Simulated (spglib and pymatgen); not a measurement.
```cif
data_BiITe
_chemical_formula_sum 'Bi1 Te1 I1'
_space_group_name_H-M_alt 'P3m1'
_space_group_IT_number 156
_space_group_name_Hall 'P 3 -2"'
_cell_length_a 4.39569
_cell_length_b 4.39569
_cell_length_c 7.22272
_cell_angle_alpha 90.000
_cell_angle_beta 90.000
_cell_angle_gamma 120.000
loop_
_atom_site_label
_atom_site_type_symbol
_atom_site_symmetry_multiplicity
_atom_site_Wyckoff_symbol
_atom_site_fract_x
_atom_site_fract_y
_atom_site_fract_z
_atom_site_occupancy
Bi1 Bi 1 a 0.00000 0.00000 0.92134 1
Te1 Te 1 c 0.66667 0.33333 0.68688 1
I1 I 1 b 0.33333 0.66667 0.21109 1
```

Problem. Which lines does a powder of this crystal give with neutron radiation (λ = 1.5401 Å)?

Solution. Simulated powder pattern, neutron, λ = 1.5401 Å (kinematic, ideal powder, no thermal factors, coherent scattering alone; the 30 strongest lines at most, above 1 %, up to 2θ = 90°):

```
2θ (°)  d (Å)  I/Imax (%)                    hkl
------  -----  ----------  ---------------------
12.24   7.223          27                 (0001)
23.34   3.807         3.4             (1 0 -1 0)
24.62   3.611         1.9                 (0002)
26.44   3.368         100  (0 1 -1 1)+(1 0 -1 1)
34.18   2.620          70  (1 0 -1 2)+(0 1 -1 2)
37.31   2.408         5.7                 (0003)
41.02   2.198          50             (1 1 -2 0)
42.97   2.103          15             (1 1 -2 1)
44.47   2.035          33  (1 0 -1 3)+(0 1 -1 3)
48.43   1.877         3.2             (1 1 -2 2)
49.46   1.841          32  (2 0 -2 1)+(0 2 -2 1)
50.49   1.806         9.8                 (0004)
54.43   1.684          31  (0 2 -2 2)+(2 0 -2 2)
56.33   1.631         5.9  (0 1 -1 4)+(1 0 -1 4)
56.64   1.623          17             (1 1 -2 3)
62.09   1.493          19  (0 2 -2 3)+(2 0 -2 3)
66.15   1.411          41  (1 2 -3 1)+(2 1 -3 1)
67.00   1.395          38             (1 1 -2 4)
69.52   1.351          20  (0 1 -1 5)+(1 0 -1 5)
70.35   1.337          42  (2 1 -3 2)+(1 2 -3 2)
72.01   1.310         4.2  (2 0 -2 4)+(0 2 -2 4)
74.72   1.269          20             (3 0 -3 0)
76.07   1.250         6.1  (3 0 -3 1)+(0 3 -3 1)
77.14   1.235          29  (2 1 -3 3)+(1 2 -3 3)
79.27   1.207         4.8             (1 1 -2 5)
84.01   1.151          16  (2 0 -2 5)+(0 2 -2 5)
84.27   1.148          14  (1 0 -1 6)+(0 1 -1 6)
86.36   1.125         6.8  (1 2 -3 4)+(2 1 -3 4)
86.63   1.123         9.8  (3 0 -3 3)+(0 3 -3 3)
88.97   1.099          16             (2 2 -4 0)
```

Structure: Materials Project mp-22965, relaxed with DFT. By spglib and pymatgen, symprec 0.01 Å.
